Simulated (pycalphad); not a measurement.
## Effect of Al content in Ti-Al

Source of the numbers: pycalphad with the COST 507 light-alloy database (1999); pressure 1 atm. These are 1990s assessments: newer ones move some temperatures and phases. Amounts are mole fractions of atoms. Kinetics are ignored, which matters at the lower temperatures.

```csv
alloy,liquidus (K),first solid,solidus (K),phases at 560 K
Ti-3.669Al (wt.%),1963,bcc,1960,hcp 1.00
Ti-7.547Al (wt.%),…,bcc,…,…
Ti-11.66Al (wt.%),1988,bcc,1988,"ALM_D019 0.73, hcp 0.27"
Ti-16.03Al (wt.%),1984,bcc,1982,ALM_D019 1.00
Ti-25.64Al (wt.%),1927,bcc,1886,"ALM_D019 0.68, ALTI 0.32"
```

Q: What belongs in the gaps?

A: 
- Ti-7.547Al (wt.%), liquidus (K): 1981
- Ti-7.547Al (wt.%), solidus (K): 1978
- Ti-7.547Al (wt.%), phases at 560 K: hcp 0.72, ALM_D019 0.28

Database names, with the compositions (at.%) that they take in these runs: ALM_D019: Ti 62-79 Al 21-38; ALTI: Ti 50 Al 49.
